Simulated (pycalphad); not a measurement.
Computed with pycalphad from the COST 507 light-alloy database (1999), at 1 atm. These are 1990s assessments: newer ones move some temperatures and phases. Amounts are mole fractions of atoms.

**Question.** Compare equilibrium and Scheil-Gulliver solidification of Al-40.74Zn (at.%).

**Answer.** Both start at the liquidus, 810 K. In full equilibrium the last liquid goes at 717 K (range 93 K), and at 700 K the alloy holds FCC_A1. With no diffusion in the solid (Scheil-Gulliver, steps of 2 K) the liquid lasts to an invariant point at 654 K (range 156 K), where the last 0.21 of it freezes; the solid then holds FCC_A1 0.85, HCP_ZN 0.15.

```csv
"last step ahead of the change, T (K)",liquid left there,liquid composition there (at.%),solids forming below it
810,1.00,40.7 Zn,FCC_A1
654,0.21,88.3 Zn,FCC_A1 + HCP_ZN
```
Solids once formed stay as they are in this model, so peritectic reactions do not proceed; the changes are located to one step.

FCC_A1 is fcc; HCP_ZN is hcp (Zn).
